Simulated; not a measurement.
# k-point convergence of GW for MgBrF (1T monolayer (Janus))

Wanted: mesh convergence of the gap correction in MgBrF (1T monolayer (Janus)).

Program: an electronic-structure code. Level of theory: G0W0 on LDA, plane waves, PAW. Results are calculated unless marked as measured.

## Step 1: Starting point

The cell holds 3 atoms: 1 Mg, 1 F and 1 Br. Cell: a = 3.414 Å, b = 3.414 Å, c = 28.000 Å, α = 90.0°, β = 90.0°, γ = 120.0°. Vacuum lies along c.

The structure was relaxed with LDA. The runs that relaxed it are not among those shown. The default PAW set here is soft_2. Its files were made with PBE. The Coulomb interaction is cut off across the vacuum.

## Step 2: The 3×3×1 mesh

Now the one-shot GW correction: screening in the RPA, then the self-energy of the levels asked for.

Contents of input.yaml:

```yaml
crystal:
  lattice:
    - [3.4137877791, 0.0, 0.0]
    - [-1.7068938896, 2.9564269398, 0.0]
    - [0.0, 0.0, 28.0]
  atoms:
    - { symbol: Mg, position: [0.0, 0.0, 0.5146408325] }
    - { symbol: F, position: [0.3333333333, 0.6666666667, 0.5432973803] }
    - { symbol: Br, position: [0.6666666667, 0.3333333333, 0.4567026197] }
  periodic: [true, true, false]
kpoints:
  mp_grid: { grid: [3, 3, 1] }
hamiltonian:
  xc: lda
scf:
  occupations: { method: fixed }
gw:
  n_empty_bands: 174
  ecut_chi: 42.0
  qp_bands: [v2, c2]
  qp_kpoints: band_edges
  screening: { model: contour_deformation }
```

On the command line:

```console
$ dft run input.yaml --threads 4 --pin off --max-ram 13824MiB --backend cpu --events-out ev --progress --plain --runs-dir out
```

Numbers of over 12 decimals in the logs are rounded to 6 here.

What it wrote:

```text
Engine: dft, aarch64-unknown-linux-gnu
Pseudopotentials: kind: paw
Pseudopotential: Mg, paw, valence charge 10, recommended cutoff 420 eV (normal), Mg.paw
Pseudopotential: F, paw, valence charge 7, recommended cutoff 420 eV (normal), F.paw
Pseudopotential: Br, paw, valence charge 7, recommended cutoff 420 eV (normal), Br.paw
Functional definition: SPW92
  exchange = slater_x
  correlation = pw_c
Crystal: 3 atoms, lattice volume = 282.593 Å³
Basis set: ecut = 420 eV, 5517 PW (Γ)
Bands: 16, of which v1, the nominal top of the filled ones, is band 12 counted from 1 (11 counted from 0)
Symmetry: 6 space group operations
Space group: P3m1 (ITA 156), of the structure as read, at distance tolerance 6.6e-5 Å
k-points: 3 of 9 (time reversal used)
Non-local potential: Mg, projectors of the file, l = 0: 3, l = 1: 2, l = 2: 1
Non-local potential: F, projectors of the file, l = 0: 2, l = 1: 2, l = 2: 1
Non-local potential: Br, projectors of the file, l = 0: 2, l = 1: 2, l = 2: 2
PAW form: soft (Blöchl's): semilocal exchange-correlation on the pseudo side does not see the compensation charge
PAW frozen core: Mg, regenerated for the run's functional, and the local potential with it (the file was generated under x = pbe(κ = 0.804, μ = 0.219515), c = pbe(β = 0.066725))
PAW frozen core: F, regenerated for the run's functional, and the local potential with it (the file was generated under x = pbe(κ = 0.804, μ = 0.219515), c = pbe(β = 0.066725))
PAW frozen core: Br, regenerated for the run's functional, and the local potential with it (the file was generated under x = pbe(κ = 0.804, μ = 0.219515), c = pbe(β = 0.066725))
PAW one-centre angular grid: Mg, 110 points (default); XC on 64 Gauss nodes
PAW one-centre angular grid: F, 110 points (default); XC on 64 Gauss nodes
PAW one-centre angular grid: Br, 110 points (default); XC on 64 Gauss nodes
Initial density: superposition of atomic densities (neutral atoms: chi_scale 0, normalization atom), corrected by the library's trained network
Initial wavefunctions: pseudopotential atomic-orbital guess
Functional: x = slater, c = lda
SCF iter   1: F=—  HF=-5393.155445 eV  |F-HF|=—  |Δ(HF+E_count)|=         —  Δρ=4.78e-3  dr2=5.44e-2  ethr=1.77e-3  ⟨swp⟩=7.7  Hψ=301  notcnv=0  defer=6
preconditioner: auto → none  [insulator: Δε(μ)=2.258 eV  Ē_g=11.450 eV  n_scr=16 (ndim 8)  ℏωp=8.3 eV  f_vac=0.790  ε∞_Penn≈1.5]
SCF iter   2: F=—  HF=-5393.139213 eV  |F-HF|=—  |Δ(HF+E_count)|=   1.62e-2  Δρ=2.35e-3  dr2=1.18e-2  ethr=2.27e-4  ⟨swp⟩=4.3  Hψ=126  notcnv=0  defer=6
SCF iter   3: F=—  HF=-5393.136202 eV  |F-HF|=—  |Δ(HF+E_count)|=   3.01e-3  Δρ=5.84e-4  dr2=1.30e-3  ethr=4.91e-5  ⟨swp⟩=4.0  Hψ=93  notcnv=0  defer=6
SCF iter   4: F=—  HF=-5393.136114 eV  |F-HF|=—  |Δ(HF+E_count)|=   8.82e-5  Δρ=3.47e-4  dr2=5.86e-4  ethr=5.40e-6  ⟨swp⟩=4.7  Hψ=104  notcnv=0  defer=6
SCF iter   5: F=—  HF=-5393.136035 eV  |F-HF|=—  |Δ(HF+E_count)|=   7.96e-5  Δρ=1.19e-4  dr2=2.07e-5  ethr=2.44e-6  ⟨swp⟩=3.0  Hψ=74  notcnv=0  defer=6
SCF iter   6: F=—  HF=-5393.136065 eV  |F-HF|=—  |Δ(HF+E_count)|=   3.02e-5  Δρ=2.13e-5  dr2=7.89e-7  ethr=8.63e-8  ⟨swp⟩=3.3  Hψ=96  notcnv=0  defer=6
iter 7 met the thresholds in force, and the SCF goes on: an eigenvalue changes by 18.60 meV, over its tolerance of 10.00 meV (output.eigenvalues, Limitations)
SCF iter   7: F=-5393.136071 eV  HF=-5393.136070 eV  |F-HF|=3.98e-7  |Δ(HF+E_count)|=   5.73e-6  Δρ=4.90e-6  dr2=3.54e-8  ethr=4.17e-10  ⟨swp⟩=15.3  Hψ=323  notcnv=0
SCF iter   8: F=-5393.136071 eV  HF=-5393.136071 eV  |F-HF|=4.50e-9  |Δ(HF+E_count)|=   4.03e-7  Δρ=1.01e-6  dr2=2.68e-9  ethr=1.48e-10  ⟨swp⟩=6.7  Hψ=237  notcnv=0
SCF 1 converged in 8 iterations: F = -5393.136071 eV  dr2 = 2.68e-9
[...]
NSCF: frozen V_eff on 3 k-points
G₀W₀ screening: q 1/3
[... further progress lines ...]
NSCF: frozen V_eff on 1 k-points
SCF converged after 8 iterations
an eigenvalue changed by more than its tolerance at an iteration that met the thresholds in force, so the SCF went on 1 time: the last check found none over its tolerance
Free energy (F): -5393.136071 eV
Harris-Foulkes:  -5393.136071 eV  (|F-HF|=4.50e-9)
Internal energy: -5393.136071 eV  (E = F + TS)
E sigma→0 (E₀):  -5393.136071 eV
Fermi energy:    -5.676227 eV
--- Per-component energies (eV) ---
  E_band       = -658.711026
  E_kinetic    = 419.323055
  E_local      = -32308.372264  (includes V_loc(G=0)·N_el)
  E_nonlocal   = 243.987735
  E_hartree    = 15670.172904
  E_xc         = -370.033401
  E_vxc        = -245.773947  (∫ρ·V_xc dr)
  E_paw        = -2619.632981  (= ΣΔE_a)
  E_vpaw       = -108.224950  (= ΣTr[D̂ρ^β])
  E_aug_tail   = 0.002044  (compensation charges beyond the density's cutoff)
  E_ewald      = 13570.946594
  E_core_change = 0.470242  (= ΣΔE_core)
  E_smearing   = -0.000000  (= −TS)
  E_closure    = -0.000000  (closes the sum)
  Σ components = -5393.136071   (vs F -5393.136071, Δ=0.00e0)
--- Band table (eV) ---
  k-point 0: bands = [... 8 lower, -10.9337, -8.6317, -5.6762, -5.6762, -3.2078, -0.7739, -0.1257, 0.4142]
  k-point 1: bands = [... 8 lower, -10.9986, -8.9712, -7.9339, -6.4791, -1.1649, 0.7321 (0.7316°), 1.0964, 1.4948]
  k-point 2: bands = [... 8 lower, -10.9285, -9.1088, -8.5651, -7.5758, 0.6654, 1.5495, 1.8238, 2.2908]
  ° read free of the cell's end (the report's vacuum.weakly_bound_levels)
--- G₀W₀: contour deformation, 6 samples at zero and on the imaginary axis and 1 off it, 9 q-points, 174 empty bands' worth ---
  eigenvalues of the whole cell's RPA ε∞ on this k-mesh (on a slab, of 1 + 4πα/V) = 1.1145, 1.5543, 1.5543; static W/v taken at q = 0 is 0.731466
  gw.qp_kpoints: band_edges: 2 of 3 stored k-points solved, in 1 pass; an edge of the gap read off the rows below is read off those points alone
    valence top: of the k-points left out ik 2 came nearest to being solved in a further pass, in band 12 (counted from 1, as in the quasiparticle table): it holds the edge there only if its correction is more favourable than any solved in that band by at least 1.900 eV; those differ by 0.096 eV
    conduction bottom: of the k-points left out ik 2 came nearest to being solved in a further pass, in band 14 (counted from 1, as in the quasiparticle table): it holds the edge there only if its correction is more favourable than any solved in that band by at least 3.578 eV; those differ by 1.376 eV
    ik  band        ε_KS         Σx   Σc(E_QP)       V_xc       Z   E_QP_lin       E_QP  E_QP is
     0    11     -5.6762   -20.8963     2.3045   -17.4453  0.8120    -6.8489    -6.8227  root
     0    12     -5.6762   -20.8963     2.3045   -17.4453  0.8120    -6.8489    -6.8227  root
     0    13     -3.2078    -5.2547    -2.5719    -9.2688  0.8610    -1.7256    -1.7655  root
     0    14     -0.7739    -0.9384    -0.7462    -1.9471  0.9547    -0.5120    -0.5113  root
     1    11     -7.9339   -20.4969     2.5771   -16.5035  0.8036    -9.3984    -9.3502  root
     1    12     -6.4791   -20.4245     2.4124   -16.7692  0.8072    -7.7565    -7.7220  root
     1    13     -1.1649    -5.7662    -2.7064   -10.1011  0.8541     0.5273     0.4635  root
     1    14      0.7321    -5.3761    -2.9348    -9.9498  0.8479     2.4343     2.3711  root
```

Wall time 9.4 s (4 threads of Arm Neoverse V1, shared host); peak memory 1 GiB; 34 s of CPU time.

This step gave:

* bands summed: 186
* plane waves in the screening matrix: 167
* q-points in the mesh: 9
* G0W0 gap on the mesh: 5.057 eV
* k of the valence top: 0, 0, 0
* k of the conduction bottom: 0, 0, 0
* starting gap on the mesh: 2.468 eV
* Z at the valence top: 0.8120
* Z at the conduction bottom: 0.8610
* least direct G0W0 gap on the computed points: 5.057 eV

The gap on the mesh goes from 2.47 eV to 5.06 eV, a correction of +2.59 eV. Between the two edge states, bare exchange in place of the xc potential would open the gap by 7.47 eV, and correlation takes back 4.88 eV.

## Step 3: The 6×6×1 mesh

Only the mesh changes. It samples the long-range screening, which converges on its own terms.

input.yaml, as its differences from that of step 2:

```diff
@@ -11,3 +11,3 @@
 kpoints:
-  mp_grid: { grid: [3, 3, 1] }
+  mp_grid: { grid: [6, 6, 1] }
 hamiltonian:
```

What it wrote:

```text
[...]
Crystal: 3 atoms, lattice volume = 282.593 Å³
Basis set: ecut = 420 eV, 5517 PW (Γ)
Bands: 16, of which v1, the nominal top of the filled ones, is band 12 counted from 1 (11 counted from 0)
[... 1 set-up line left out ...]
[...]
k-points: 7 of 36 (time reversal used)
[...]
SCF iter   1: F=—  HF=-5393.282384 eV  |F-HF|=—  |Δ(HF+E_count)|=         —  Δρ=4.78e-3  dr2=5.69e-2  ethr=1.77e-3  ⟨swp⟩=7.1  Hψ=696  notcnv=0  defer=14
[...]
SCF iter   8: F=-5393.262800 eV  HF=-5393.262800 eV  |F-HF|=3.43e-9  |Δ(HF+E_count)|=   2.67e-7  Δρ=8.35e-7  dr2=1.95e-9  ethr=1.57e-10  ⟨swp⟩=6.4  Hψ=492  notcnv=0
SCF 1 converged in 8 iterations: F = -5393.262800 eV  dr2 = 1.95e-9
[...]
NSCF: frozen V_eff on 7 k-points
G₀W₀ screening: q 1/7
[... further progress lines ...]
SCF converged after 8 iterations
[...]
Free energy (F): -5393.262800 eV
[...]
0    11     -5.7323   -20.6420     2.0075   -17.4497  0.8312    -6.9327    -6.9171  root
     0    12     -5.7323   -20.6420     2.0075   -17.4497  0.8312    -6.9327    -6.9171  root
     0    13     -3.2174    -5.2328    -2.3273    -9.2781  0.8832    -1.4698    -1.4995  root
     0    14     -0.7758    -0.9569    -0.6742    -1.9783  0.9568    -0.4282    -0.4287  root
     1    11     -7.1386   -19.7515     2.1910   -16.2062  0.8197    -8.5215    -8.4930  root
     1    12     -6.0262   -20.4592     2.0551   -17.1725  0.8289    -7.2755    -7.2578  root
     1    13     -2.5925    -5.4865    -2.3073    -9.5451  0.8811    -0.8066    -0.8411  root
     1    14     -0.2884    -0.9638    -0.6874    -2.0143  0.9552     0.0747     0.0746  root
[...]
5    11     -7.7476   -20.2565     2.3197   -16.3874  0.8213    -9.3324    -9.2970  root
     5    12     -7.5464   -19.8324     2.3692   -16.0153  0.8154    -9.0297    -8.9943  root
     5    13     -0.1599    -6.5766    -2.7563   -11.4082  0.8632     1.9829     1.9153  root
     5    14      0.9675    -5.4032    -2.7207   -10.0021  0.8632     2.8923     2.8456  root
[key lines of the parts left out:]
Fermi energy:    -5.732302 eV
```

Elapsed: 33 s, on 4 threads; peak memory 1.4 GiB; 2.1 min of CPU time.

This step gave:

```yaml
bands_summed: 186
plane_waves_in_the_screening_matrix: 167
q_points_in_the_mesh: 36
g0w0_gap_on_the_mesh: 5.418 eV
k_of_the_valence_top: 0, 0, 0
k_of_the_conduction_bottom: 0, 0, 0
starting_gap_on_the_mesh: 2.515 eV
z_at_the_valence_top: 0.8312
z_at_the_conduction_bottom: 0.8832
least_direct_g0w0_gap_on_the_computed_points: 5.418 eV
```

Against the run with 3×3×1 mesh, 174 empty bands, screening to 42 eV, the gap moves by +0.36 eV, while the start moved by +0.05 eV.

## Step 4: The 9×9×1 mesh

input.yaml, as its differences from that of step 3:

```diff
@@ -11,3 +11,3 @@
 kpoints:
-  mp_grid: { grid: [6, 6, 1] }
+  mp_grid: { grid: [9, 9, 1] }
 hamiltonian:
```

What it wrote:

```text
[...]
Crystal: 3 atoms, lattice volume = 282.593 Å³
Basis set: ecut = 420 eV, 5517 PW (Γ)
Bands: 16, of which v1, the nominal top of the filled ones, is band 12 counted from 1 (11 counted from 0)
[... 1 set-up line left out ...]
[...]
k-points: 12 of 81 (time reversal used)
[...]
1    14     -0.5552    -0.9242    -0.6586    -1.9347  0.9577    -0.2029    -0.2032  root
[...]
11    11     -8.6046   -20.9207     2.9336   -16.3160  0.8018   -10.3382   -10.2756  root
    11    12     -7.6221   -20.2391     2.2676   -16.4402  0.8232    -9.1846    -9.1532  root
    11    13      0.6553    -7.7948    -3.0364   -13.1443  0.8517     3.0587     2.9682  root
    11    14      1.5366    -6.0557    -2.9161   -11.0622  0.8555     3.6888     3.6270  root
[key lines of the parts left out:]
SCF converged after 8 iterations
Free energy (F): -5393.264339 eV
Fermi energy:    -5.734250 eV
```

Elapsed: 1.8 min, on 4 threads; peak memory 1.4 GiB.

Numbers from this step:

| Property | Result |
| --- | --- |
| bands summed | 186 |
| plane waves in the screening matrix | 167 |
| G0W0 gap on the mesh | 5.432 eV |
| k of the valence top | 0, 0, 0 |
| k of the conduction bottom | 0, 0, 0 |
| starting gap on the mesh | 2.517 eV |
| least direct G0W0 gap on the computed points | 5.432 eV |

Against the run with 6×6×1 mesh, 174 empty bands, screening to 42 eV, the gap moves by +0.015 eV.

## Step 5: The meshes together

Times are wall times on 4 threads of Arm Neoverse V1, shared host, good to a factor of about two.

```csv
mesh,points,irreducible,start (eV),G0W0 (eV),shift (eV),mean of 1 + 4πα/V (set by the cell height),time
3×3×1,9,3,2.468,5.057,+2.589,1.41,9.4 s
6×6×1,36,7,2.515,5.418,+2.903,1.31,33 s
9×9×1,81,12,2.517,5.432,+2.916,1.30,1.8 min
```

## Step 6: Results

| Property | Result |
| --- | --- |
| 3×3×1 | 5.057 eV (shift +2.589) |
| 6×6×1 | 5.418 eV (shift +2.903) |
| 9×9×1 | 5.432 eV (shift +2.916) |
| settings | LDA start, 174 empty bands, 42 eV |

The shift is +2.59 eV on 3×3×1 and +2.92 eV on 9×9×1; the last step moves it by +0.013 eV. The mean of 1 + 4πα/V (set by the cell height) ranges from 1.30 to 1.41 and ends at 1.30. From 9 to 81 points the time grows 11-fold. Bands and cutoff are modest here, so the values stand off the basis limit. The mesh in the plane is coarse for a sheet; gap and any exciton binding can still move on denser ones. The many-body steps are scalar-relativistic: spin-orbit coupling is not in them.

[Paths, hosts, dates, memory and timing lines, banners, echoed tables and standing remarks are left out of the program output.]

[Logs are printed without paths, hosts, clocks, repeated set-up lines and the standing remarks that a program may print on its own settings, such as how far it seeks lower states.]

[Runs of the session that timed out or met a known fault of the program may be left out.]

[Cells called generated may have been cut or substituted from an entry of the Crystallography Open Database or the Materials Project.]

[Hosts, paths, dates, database ids (printed as entryN), source tags and the programs' standing remarks are cut or masked in the printed files.]
